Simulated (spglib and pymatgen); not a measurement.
```yaml
crystal:
  lattice:
    - [7.39509, 0.00000, 0.00000]
    - [-3.69755, 6.40434, 0.00000]
    - [0.00000, 0.00000, 6.17324]
  atoms:
    - { symbol: Cs, position: [0.33333, 0.66667, 0.75000] }
    - { symbol: Cs, position: [0.66667, 0.33333, 0.25000] }
    - { symbol: Cr, position: [0.00000, 0.00000, 0.50000] }
    - { symbol: Cr, position: [0.00000, 0.00000, 0.00000] }
    - { symbol: Cl, position: [0.84556, 0.69112, 0.75000] }
    - { symbol: Cl, position: [0.15444, 0.30888, 0.25000] }
    - { symbol: Cl, position: [0.15444, 0.84556, 0.25000] }
    - { symbol: Cl, position: [0.84556, 0.15444, 0.75000] }
    - { symbol: Cl, position: [0.30888, 0.15444, 0.75000] }
    - { symbol: Cl, position: [0.69112, 0.84556, 0.25000] }
```

### Question
Write the same structure as an XYZ file.

### Answer

```xyz
10
Lattice="7.3951 0.0000 0.0000 -3.6975 6.4043 0.0000 0.0000 0.0000 6.1732" Properties=species:S:1:pos:R:3 pbc="T T T"
Cs     0.0000     4.2696     4.6299
Cs     3.6975     2.1348     1.5433
Cr     0.0000     0.0000     3.0866
Cr     0.0000     0.0000     0.0000
Cl     3.6975     4.4262     4.6299
Cl     0.0000     1.9782     1.5433
Cl    -1.9844     5.4152     1.5433
Cl     5.6819     0.9891     4.6299
Cl     1.7132     0.9891     4.6299
Cl     1.9844     5.4152     1.5433
```

The structure is the DFT-relaxed one (GGA, GGA+U or r2SCAN) of Materials Project entry mp-570326. By spglib and pymatgen, symprec 0.01 Å.
